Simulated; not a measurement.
In doubt: masses and optical values from hybrid runs of this build are listed as unsure, which bears on the screening that GW takes from such a start.

Rows from a G0W0 calculation on In8BiP7 (quasi-random alloy, started on the InP lattice) (F-43m) (G0W0 on HSE06, plane waves, PAW; PAW set soft_1; 2×2×2 mesh, 334 empty bands, screening to 50 eV, PAW set soft_1 files), in eV. Spin-orbit coupling is left out.

```csv
row,k,band,start,Σx,Σc at the solution,Vxc
A,Γ,c3,8.934,-8.496,-3.515,-12.274
B,Γ,v4,6.129,-16.223,1.903,-14.599
C,Γ,c1,8.034,-9.342,-3.437,-13.072
D,Γ,c2,8.873,-6.721,-3.450,-10.232
E,Γ,v1,7.308,-16.389,1.637,-15.051
```

Q: Give the quasiparticle energies and the shift of each level.

The quasiparticle equation reads E = start + Σx + Σc(E) − Vxc.

```
row  E (eV)  shift (eV)
  A   9.197      +0.262
  B   6.408      +0.279
  C   8.327      +0.293
  D   8.933      +0.060
  E   7.607      +0.299
```

Limits: not at the basis limit; mesh may overstate the screening; no spin-orbit coupling; coarse k mesh.

Cost of the run (G0W0, HSE06, In8BiP7, 16 atoms, k-mesh 2×2×2, cutoff 420 eV, 334 empty bands, screening cutoff 50 eV, contour deformation): 6.2 min of wall time on 4 threads of Arm Neoverse V1, shared host.

[Paths, hosts, dates, memory and timing lines, banners, echoed tables and standing remarks are left out of the program output.]

[Logs are printed without paths, hosts, clocks, repeated set-up lines and the standing remarks that a program may print on its own settings, such as how far it seeks lower states.]

[Runs of the session that timed out or met a known fault of the program may be left out.]

[Cells called generated may have been cut or substituted from an entry of the Crystallography Open Database or the Materials Project.]

[Hosts, paths, dates, database ids (printed as entryN), source tags and the programs' standing remarks are cut or masked in the printed files.]
